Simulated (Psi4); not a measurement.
C$_{2}$H$_{3}$O$_{2}$, charge +1, singlet, at a GFN2-xTB geometry, with bond 4-1 at 2.0 times its length; SVWN/3-21G (Psi4).

The Psi4 input:
```
memory 2 GB

molecule {
1 1
  C    -0.04396386    0.69544035    0.00935354
  C    -0.06464198   -0.82995851   -0.02787455
  O     0.95492356    1.40616129    0.09362745
  H    -1.99908644    1.71270139   -0.09709880
  O    -1.09460501   -1.41727701   -0.09392788
  H     0.92972043   -1.30803517    0.01232143
  H     1.86089146    0.99999905    0.14508080
}

set basis 3-21g
set damping_percentage 20

energy('svwn')
print_variables()
```

The log (banner, timings and long lists left out):

```
   => Loading Basis Set <=

    Name: 3-21G
    Role: ORBITAL
    Keyword: BASIS

         ---------------------------------------------------------
                                   SCF
               by Justin Turney, Rob Parrish, Andy Simmonett
                          and Daniel G. A. Smith
                              RKS Reference
         ---------------------------------------------------------

  ==> Geometry <==

    Molecular point group: c1
    Full point group: C1

    Geometry (in Angstrom), charge = 1, multiplicity = 1:

       Center              X                  Y                   Z               Mass
    ------------   -----------------  -----------------  -----------------  -----------------
         C            0.002462006427     0.701817828698     0.012171246410    12.000000000000
         C           -0.018216113573    -0.823581031302    -0.025056843590    12.000000000000
         O            1.001349426427     1.412538768698     0.096445156410    15.994914619570
         H           -1.952660573573     1.719078868698    -0.094281093590     1.007825032230
         O           -1.048179143573    -1.410899531302    -0.091110173590    15.994914619570
         H            0.976146296427    -1.301657691302     0.015139136410     1.007825032230
         H            1.907317326427     1.006376528698     0.147898506410     1.007825032230

  Running in c1 symmetry.

  Rotational constants: A =      1.16931  B =      0.15119  C =      0.13388 [cm^-1]
  Rotational constants: A =  35054.89680  B =   4532.44480  C =   4013.61399 [MHz]
  Nuclear repulsion =  107.087449494245178

  Charge       = 1
  Multiplicity = 1
  Electrons    = 30
  Nalpha       = 15
  Nbeta        = 15

  ==> Algorithm <==

  SCF Algorithm Type is DF.
  DIIS enabled.
  MOM disabled.
  Fractional occupation disabled.
  Guess Type is SAD.
  Energy threshold   = 1.00e-06
  Density threshold  = 1.00e-06
  Integral threshold = 1.00e-12

  ==> Primary Basis <==

  Basis Set: 3-21G
    Blend: 3-21G
    Number of shells: 26
    Number of basis functions: 42
    Number of Cartesian functions: 42
    Spherical Harmonics?: false
    Max angular momentum: 1

  ==> DFT Potential <==

   => LibXC <=

    Version 7.1.2
    S. Lehtola, C. Steigemann, M. J. T. Oliveira, and M. A. L. Marques,  SoftwareX 7, 1–5 (2018) (10.1016/j.softx.2017.11.002)

   => Composite Functional: SVWN <=

    Slater exchange
    Vosko, Wilk & Nusair (VWN5_RPA)
[...]
   @DF-RKS iter  32:  -225.48314506859569    7.07250e-05   3.06349e-07 DIIS/DAMP=20%
   @DF-RKS iter  33:  -225.48312331062095    2.17580e-05   1.72748e-07 DIIS/DAMP=20%
   @DF-RKS iter  34:  -225.48312177136810    1.53925e-06   2.54845e-08 DIIS/DAMP=20%
   @DF-RKS iter  35:  -225.48311346726410    8.30410e-06   1.64988e-08 DIIS/DAMP=20%
   @DF-RKS iter  36:  -225.48311362372229   -1.56458e-07   3.74629e-09 DIIS/DAMP=20%
  Energy and wave function converged.

  ==> Post-Iterations <==

   Electrons on quadrature grid:
      Ntotal   =   30.0000201572 ; deviation = 2.016e-05

    Orbital Energies [Eh]
    ---------------------

    Doubly Occupied:

[...]
    Virtual:

[...]
    Final Occupation by Irrep:
              A
    DOCC [    15 ]
    NA   [    15 ]
    NB   [    15 ]

  @DF-RKS Final Energy:  -225.48311362372229

   => Energetics <=

    Nuclear Repulsion Energy =            107.0874494942451776
    One-Electron Energy =                -512.4627840525472493
    Two-Electron Energy =                 207.1378796876295780
    DFT Exchange-Correlation Energy =     -27.2456587530497778
    Empirical Dispersion Energy =           0.0000000000000000
    VV10 Nonlocal Energy =                  0.0000000000000000
    Total Energy =                       -225.4831136237222893

Computation Completed

Properties will be evaluated at   0.000000,   0.000000,   0.000000 [a0]

Properties computed using the SCF density matrix

 Multipole Moments:

 ------------------------------------------------------------------------------------
     Multipole            Electronic (a.u.)      Nuclear  (a.u.)        Total (a.u.)
 ------------------------------------------------------------------------------------

 L = 1.  Multiply by 2.5417464519 to convert [e a0] to [Debye]
 Dipole X            :          0.2420338            0.8723744            1.1144082
 Dipole Y            :         -0.3345715            1.3347748            1.0002033
 Dipole Z            :          0.0190391            0.0644828            0.0835219
 Magnitude           :                                                    1.4997627

 ------------------------------------------------------------------------------------

  Variable Map:
  ----------------------------------------------------------------------------
[...]
  Array Variable Map:
  ----------------------------------------------------------------------------
[...]
[...]
```
